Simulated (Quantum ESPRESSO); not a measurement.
**Ba2SrI6: field gradients at the nuclei**

```yaml
crystal:
  lattice:
    - [9.22808, 0.00000, 0.00000]
    - [-4.61404, 7.99175, 0.00000]
    - [0.00000, 0.00000, 5.03726]
  atoms:
    - { symbol: Ba, position: [0.33333, 0.66667, 0.50000] }
    - { symbol: Ba, position: [0.66667, 0.33333, 0.50000] }
    - { symbol: Sr, position: [0.00000, 0.00000, 0.00000] }
    - { symbol: I, position: [0.00000, 0.59577, 0.00000] }
    - { symbol: I, position: [0.59577, 0.00000, 0.00000] }
    - { symbol: I, position: [0.40423, 0.40423, 0.00000] }
    - { symbol: I, position: [0.00000, 0.25090, 0.50000] }
    - { symbol: I, position: [0.25090, 0.00000, 0.50000] }
    - { symbol: I, position: [0.74910, 0.74910, 0.50000] }
```
The geometry is a computed Materials Project entry, not a measured one. It is Ba2SrI6 in P-62m; whether this form has been observed was not checked. Stability against distortions was not tested.

Principal values are ordered |Vxx| ≤ |Vyy| ≤ |Vzz|, η = (Vxx − Vyy)/Vzz, and C_Q = eQVzz/h is given by its size. Cores are frozen. Ba, Sr, I had no test against all-electron runs. Spin–orbit coupling is left out, a limit on Ba, I. Where η passes 0.9 the sign of Vzz means little.

Quadrupole moments taken as inputs (sizes, barn, from the tables of PySCF and pymatgen): ¹³⁷Ba 0.245, ⁸⁷Sr 0.305, ¹²⁷I 0.696.

What do the calculations give at each independent site (field gradients by a PBE PAW density (pw.x of a modified build of Quantum ESPRESSO, JTH datasets) with the all-electron reconstruction of Petrilli and co-workers, 20 Ha, k-mesh 3×3×5 through Γ)?


```json
[
 {"site": "Ba (atoms 1, 2)", "site symmetry": "-6", "Vzz (10²¹ V/m²)": "5.63", "η_Q": "0.00", "∣C_Q∣ (MHz)": "33.4 (¹³⁷Ba)"},
 {"site": "Sr (atom 3)", "site symmetry": "-62m", "Vzz (10²¹ V/m²)": "-2.50", "η_Q": "0.00", "∣C_Q∣ (MHz)": "18.5 (⁸⁷Sr)"},
 {"site": "I1 (atoms 4, 5, 6)", "site symmetry": "m2m", "Vzz (10²¹ V/m²)": "10.22", "η_Q": "0.95", "∣C_Q∣ (MHz)": "172 (¹²⁷I)"},
 {"site": "I2 (atoms 7, 8, 9)", "site symmetry": "m2m", "Vzz (10²¹ V/m²)": "4.63", "η_Q": "0.51", "∣C_Q∣ (MHz)": "78.0 (¹²⁷I)"}
]
```
